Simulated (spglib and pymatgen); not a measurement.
## LiFeAs2O7 in C2

Space group C2 (No. 5); a = 6.7858 Å, b = 8.4157 Å, c = 4.8294 Å, α = 90.00°, β = 103.96°, γ = 90.00°

```json
[
 {"atom": "Li", "site": "2a", "symmetry": "2", "x": "0.0000", "y": "0.3789", "z": "0.0000"},
 {"atom": "Fe", "site": "2a", "symmetry": "2", "x": "0.0000", "y": "0.9999", "z": "0.0000"},
 {"atom": "As", "site": "4c", "symmetry": "1", "x": "0.2820", "y": "0.1642", "z": "0.5914"},
 {"atom": "O", "site": "4c", "symmetry": "1", "x": "0.2508", "y": "0.5191", "z": "0.1765"},
 {"atom": "O", "site": "4c", "symmetry": "1", "x": "0.1702", "y": "0.8452", "z": "0.2553"},
 {"atom": "O", "site": "4c", "symmetry": "1", "x": "0.1058", "y": "0.1838", "z": "0.2727"},
 {"atom": "O", "site": "2b", "symmetry": "2", "x": "0.5000", "y": "0.0815", "z": "0.5000"}
]
```

### Question
Expand the sites to the full conventional cell.

### Answer
22 atoms, in fractional coordinates:

```csv
atom,x,y,z
Li,0.0000,0.3789,0.0000
Li,0.5000,0.8789,0.0000
Fe,0.0000,0.9999,0.0000
Fe,0.5000,0.4999,0.0000
As,0.2180,0.6642,0.4086
As,0.2820,0.1642,0.5914
As,0.7180,0.1642,0.4086
As,0.7820,0.6642,0.5914
O,0.2492,0.0191,0.8235
O,0.2508,0.5191,0.1765
O,0.7492,0.5191,0.8235
O,0.7508,0.0191,0.1765
O,0.1702,0.8452,0.2553
O,0.3298,0.3452,0.7447
O,0.6702,0.3452,0.2553
O,0.8298,0.8452,0.7447
O,0.1058,0.1838,0.2727
O,0.3942,0.6838,0.7273
O,0.6058,0.6838,0.2727
O,0.8942,0.1838,0.7273
O,0.0000,0.5815,0.5000
O,0.5000,0.0815,0.5000
```

The structure is the DFT-relaxed one (GGA, GGA+U or r2SCAN) of Materials Project entry mp-18878. (spglib and pymatgen; tolerance 0.01 Å.)
